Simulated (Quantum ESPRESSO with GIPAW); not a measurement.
# CaH12Cl2O6 (Antarcticite): reducing one 35Cl shielding tensor by hand

A GIPAW calculation (PBEsol, plane-wave PAW, Quantum ESPRESSO with GIPAW in a patched development version; no macroscopic shape term) gives this shielding tensor, in ppm and Cartesian axes, for one Cl site of CaH12Cl2O6 (Antarcticite) (atom 2; accepts 6 H bonds; site symmetry 3):

```
    872.63        6.00        0.00
     -6.00      872.63        0.00
      0.00        0.00      815.86
```

The cell is the P321 form of a database entry, atoms relaxed, static and at 0 K.

Shifts follow from reference lines fitted to measured solids with this functional and these files. 35Cl: δ = (909.6 − σ) / 1.084, zero at aqueous Cl-, fitted to 5 measured values, from AlCl3, CuCl, KCl, LiCl and NaCl, with a scatter of 4.3 ppm r.m.s., with σ taken with the shape term of a sphere (8.1 ppm here). Kinds of site that fitted badly were split off after the misses were seen, so the scatter is that of the points kept.

**Task.** Find the isotropic shielding, the principal values, span and skew, and the reduced anisotropy and asymmetry, and turn them into shifts.

1. The isotropic value is a third of the trace: (872.63 + 872.63 + 815.86) / 3 = 853.7 ppm.

2. Line positions depend to first order on the symmetric part alone, (σ + σᵀ)/2. The antisymmetric part, at most 6.0 ppm here, drops out. Less the isotropic value, the symmetric part is

```
     18.92        0.00        0.00
      0.00       18.92        0.00
      0.00        0.00      -37.85
```

3. For this traceless matrix D, let p = tr(D²)/6 = 358.1 and q = det(D)/2 = -6776. With φ = arccos(q / p^(3/2)) / 3 = 60.00°, the eigenvalues are 2√p cos(φ + 120°·m): 18.9, 18.9 and -37.8. So σ11 = 815.9, σ22 = 872.6 and σ33 = 872.6 ppm.

4. Span Ω = σ33 − σ11 = 56.8 ppm. Skew κ = 3(σ_iso − σ22)/Ω = -1.00.

5. In the Haeberlen order, zz is the value farthest from σ_iso (815.9), yy the nearest (872.6). The reduced anisotropy is σ_zz − σ_iso = -37.8 ppm and η = (σ_yy − σ_xx)/(σ_zz − σ_iso) = 0.00. η = 0 and κ = ±1 follow from the axis through the site.

6. On the shift scale δ = (909.6 − σ − 8.1) / 1.084: δ_iso = 44.1 ppm, δ11 = 79.0, δ22 = 26.7, δ33 = 26.7 ppm. From the shielding alone, a static powder pattern of a rigid site has its edges at δ11 and δ33 and its peak at δ22; the quadrupolar coupling of this nucleus reshapes it and can swamp it. The line's scatter, 4.3 ppm, is the least error to expect on δ_iso. The slope was fitted to isotropic values, so its use on principal values is an assumption. The sphere's term is a rough estimate taken as isotropic; its anisotropy can move the principal values by a few ppm, most in hexagonal and trigonal cells, where this build's susceptibility is unreliable.

Wall times in the study that this comes from, which may hold more runs than are used here (PBEsol, CaH12Cl2O6, 21 atoms), all on 4 MPI ranks of Intel Xeon Platinum 8259CL at 2.50GHz (Skylake/Cascade Lake), shared host:

| program | run | k-mesh | cutoff | wall time |
| --- | --- | --- | --- | --- |
| Quantum ESPRESSO's pw.x | SCF | 3×3×4 | 55 Ry | 98 s |
| Quantum ESPRESSO's pw.x | relaxation of atoms | 3×3×4 | 50 Ry | 19 min |
| Quantum ESPRESSO's pw.x | SCF | 3×3×5 | 55 Ry | 2.1 min |
| Quantum ESPRESSO's gipaw.x | NMR shieldings | 3×3×5 | 55 Ry | 13 min |
| Quantum ESPRESSO's pw.x | SCF (altered settings) | 3×3×5 | 55 Ry | 2.1 min |
| Quantum ESPRESSO's gipaw.x | NMR shieldings (altered settings) | 3×3×5 | 55 Ry | 13 min |

Each time is that of one step. Some steps read the files of earlier runs, which need not all be listed here.

[Banner, clock, file and message-heading lines were taken out of the pw.x and gipaw.x logs.]

[Logs are printed without paths, hosts, clocks, repeated set-up lines and the standing remarks that a program may print on its own settings, such as how far it seeks lower states.]

[Hosts, paths, dates, database ids (printed as entryN), source tags and the programs' standing remarks are cut or masked in the printed files.]

[This study's Quantum ESPRESSO runs used a patched development version (8.0dev).]
